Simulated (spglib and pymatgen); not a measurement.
LaReN3 structure problem

LaReN3: cubic, a = 3.9549 Å, b = 3.9549 Å, c = 3.9549 Å, α = 90.00°, β = 90.00°, γ = 90.00°.

### Question
Give the spacings of the planes (-2 1 3) and (301) and the angle between them.

### Answer
d(-2 1 3) = 1.057 Å, d(301) = 1.251 Å, angle between normals 104.7°; both lie in the zone [1 11 -3].

### Question
Give the spacings of the planes (2 -2 1) and (1 -1 0) and the angle between them.

### Answer
d(2 -2 1) = 1.318 Å, d(1 -1 0) = 2.797 Å, angle between normals 19.5°; both lie in the zone [110].

### Question
Compute d for (-1 3 0) and (011) and their interplanar angle.

### Answer
d(-1 3 0) = 1.251 Å, d(011) = 2.797 Å, angle between normals 47.9°; both lie in the zone [3 1 -1].

The structure is the DFT-relaxed one (GGA, GGA+U or r2SCAN) of Materials Project entry mp-989602. Worked out with spglib and pymatgen to 0.01 Å.
